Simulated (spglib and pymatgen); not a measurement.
# NdAgSn structure problem

This cell was written in a non-standard basis with a shifted origin.

```cif
data_Ag2Nd2Sn2
_chemical_formula_sum 'Ag2 Nd2 Sn2'
_space_group_name_H-M_alt 'P 1'
_space_group_IT_number 1
_cell_length_a 7.68475
_cell_length_b 4.78428
_cell_length_c 9.05233
_cell_angle_alpha 74.677
_cell_angle_beta 31.905
_cell_angle_gamma 90.000
loop_
_space_group_symop_operation_xyz
  'x, y, z'
loop_
_atom_site_label
_atom_site_type_symbol
_atom_site_fract_x
_atom_site_fract_y
_atom_site_fract_z
_atom_site_occupancy
Ag1 Ag 0.90554 0.77044 0.74739 1
Ag2 Ag 0.07221 0.10377 0.08072 1
Nd1 Nd 0.54460 0.43710 0.41405 1
Nd2 Nd 0.04460 0.43710 0.41405 1
Sn1 Sn 0.65713 0.10377 0.08072 1
Sn2 Sn 0.49046 0.77044 0.74739 1
```

### Question
Find the space group, the conventional cell and the occupied Wyckoff positions.

### Answer
Hexagonal, point group 6mm, Pearson symbol hP6; the primitive cell holds 6 atoms. Sites, in one of the equivalent choices of origin:

Space group P6₃mc (No. 186); a = b = 4.784 Å, c = 7.685 Å, α = β = 90.00°, γ = 120.00°

| atom | site | symmetry | x | y | z |
|---|---|---|---|---|---|
| Nd | 2a | 3m. | 0.0000 | 0.0000 | 0.2622 |
| Ag | 2b | 3m. | 0.3333 | 0.6667 | 0.4565 |
| Sn | 2b | 3m. | 0.3333 | 0.6667 | 0.0414 |

Structure: Materials Project mp-4808, relaxed with DFT. (spglib and pymatgen; tolerance 0.01 Å.)
